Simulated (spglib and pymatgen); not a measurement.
**Sc2GeB2Ir5 in P4/mbm**

Space group P4/mbm (No. 127); a = b = 9.2812 Å, c = 3.1704 Å, α = β = γ = 90.00°

| atom | site | symmetry | x | y | z |
|---|---|---|---|---|---|
| Sc | 4g | m.2m | 0.1749 | 0.3251 | 0.0000 |
| Ge | 2a | 4/m.. | 0.0000 | 0.0000 | 0.0000 |
| B | 4g | m.2m | 0.3753 | 0.1247 | 0.0000 |
| Ir | 8j | m.. | 0.2153 | 0.0719 | 0.5000 |
| Ir | 2c | m.mm | 0.0000 | 0.5000 | 0.5000 |

All Ir atoms are moved by 0.15 Å along [001], the rest is kept.

Question: What space group results, and how do the sites split?

Answer: Tetragonal, point group 4mm (order 8, from 16), Pearson symbol tP20. Geometry alone; nothing is said of energy. Sites in one of the equivalent settings:

Space group P4bm (No. 100); a = b = 9.2812 Å, c = 3.1704 Å, α = β = γ = 90.00°

```tsv
atom	site	symmetry	x	y	z
Sc	4c	..m	0.1749	0.3251	0.0000
Ge	2a	4..	0.0000	0.0000	0.0000
B	4c	..m	0.3753	0.1247	0.0000
Ir	8d	1	0.2153	0.0719	0.5473
Ir	2b	2.mm	0.0000	0.5000	0.5473
```

The structure is the DFT-relaxed one (GGA, GGA+U or r2SCAN) of Materials Project entry mp-1208986. (spglib and pymatgen; tolerance 0.01 Å.)
